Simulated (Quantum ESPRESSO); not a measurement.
**Habitual settings against a tight run: ZrTiSe₄ (P1, 6 atoms in the cell)**

Self-consistent single point.

```xyz
6
Lattice="6.3979 0.0000 0.0000 0.0000 3.6794 0.0000 -0.0247 0.0000 6.6607" Properties=species:S:1:pos:R:3 pbc="T T T"
Zr     3.2007     1.8107     0.0627
Ti    -0.0230     0.0074     0.0036
Se     2.0985     0.0028     1.5357
Se     4.3831    -0.0730     5.2002
Se     0.9993     1.9254     5.0599
Se     5.2867     1.8459     1.4594
```

Method: PBEsol, SSSP 1.1.2 efficiency (PBE) pseudopotentials (plane waves; Quantum ESPRESSO).

Base settings: ecutwfc = 50 Ry; ecutrho = 400 Ry; occupations = smearing; smearing = cold; degauss = 0.0147 Ry; input_dft = pbesol; potentials = {Zr: Zr_pbe_v1.uspp.F.UPF, Ti: ti_pbe_v1.4.uspp.F.UPF, Se: Se_pbe_v1.uspp.F.UPF}; K_POINTS = automatic 3 5 3 0 0 0; conv_thr = 1e-10 Ry; mixing_beta = 0.7.

Tight run (finer mesh or higher cutoff; not a proven limit): ecutwfc: 50 Ry → 70 Ry; ecutrho: 400 Ry → 560 Ry; conv_thr: 1e-10 Ry → 7.3e-11 Ry; K_POINTS: automatic 3 5 3 0 0 0 → automatic 5 7 5 0 0 0. It gave Fermi level (on the code's own zero) 6.32 eV; pressure -0.17 GPa; largest force (vector length) 1.664 eV/Å.

Quick runs, as changes from the base:
- A: the base itself
- B: ecutwfc: 50 Ry → 30 Ry; ecutrho: 400 Ry → 240 Ry; smearing: cold → fd; degauss: 0.0147 Ry → 0.036749 Ry; input_dft: pbesol → default; conv_thr: 1e-10 Ry → 7.3e-06 Ry; pseudopotentials: {Zr: Zr_pbe_v1.uspp.F.UPF, Ti: ti_pbe_v1.4.uspp.F.UPF, Se: Se_pbe_v1.uspp.F.UPF} → {Zr: zr_lda_v1.uspp.F.UPF, Ti: ti_lda_v1.4.uspp.F.UPF, Se: se_lda_v1.uspp.F.UPF}; K_POINTS: automatic 3 5 3 0 0 0 → automatic 1 1 1 1 1 1 [LDA (PZ)]
- C: ecutwfc: 50 Ry → 30 Ry; ecutrho: 400 Ry → 240 Ry; smearing: cold → gauss; degauss: 0.0147 Ry → 0.036749 Ry; K_POINTS: automatic 3 5 3 0 0 0 → automatic 3 3 3 1 1 1
- D: ecutwfc: 50 Ry → 25 Ry; ecutrho: 400 Ry → 200 Ry; K_POINTS: automatic 3 5 3 0 0 0 → automatic 2 2 2 0 0 0

Energies are extrapolated to zero smearing width, which holds to low order in the width alone (under cold and Methfessel-Paxton smearing the free energy itself is taken).

Dashes: energy of B, another energy zero; pressure of B, not trusted under this conv_thr with d or f elements; time of B, under 30 s.

† marks runs with another functional, U, potentials or spin treatment: their distance from the tight run is not a convergence error alone.

The count of work is k-points × plane waves × bands × iterations; it is no time. Core times come from one kind of shared machine and are given to one figure; runs under 30 s give none.

The starting cell comes from a database of computed structures (which also holds hypothetical and non-ambient phases and stackings), without a prior relaxation at this level. Its atoms were displaced at random from the sites of space group no. 10. Spin polarisation is off, so a magnetic state, if there is one, cannot be reached. In the base run, forces exceed 1 eV/Å. Without a gap this mesh is coarse (it stands for a supercell whose shortest vector is 18 Å).

```tsv
run	energy less tight (meV/atom)	pressure less tight (GPa)	largest miss in a force vector (eV/Å)	count of work / tight	core time / tight (rough)
A	7.1	0.06	0.067	0.15	0.2
B†	–	–	1.303	0.0022	–
C	-9.1	-0.22	0.139	0.043	0.04
D	199.1	0.15	0.484	0.019	0.04
```

Among the runs at the tight run's level, the energy misses run from 7.1 to 199.1 meV/atom.

Left out of this page: 2 runs of the series outside the window shown, repeating another row's setting, or not comparable.
